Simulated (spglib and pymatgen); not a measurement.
Space group I4/mmm (No. 139); a = b = 3.461 Å, c = 4.290 Å, α = β = γ = 90.00°

```csv
atom,site,symmetry,x,y,z
Hf,2a,4/mmm,0.0000,0.0000,0.0000
H,4d,-4m2,0.0000,0.5000,0.2500
```

Decompose the zone-centre vibrations into irreducible representations and say which are IR or Raman active.

Point group 4/mmm, 3 atoms in the primitive cell, 9 modes. Γ = B1g + Eg + 2A2u + 2Eu. Acoustic: A2u + Eu. IR active: A2u + Eu. Raman active: B1g + Eg. Silent: none. (Labels as in phonopy's character tables, standard setting.)

The structure is the DFT-relaxed one (GGA, GGA+U or r2SCAN) of Materials Project entry mp-27731. Worked out with spglib and pymatgen to 0.01 Å.
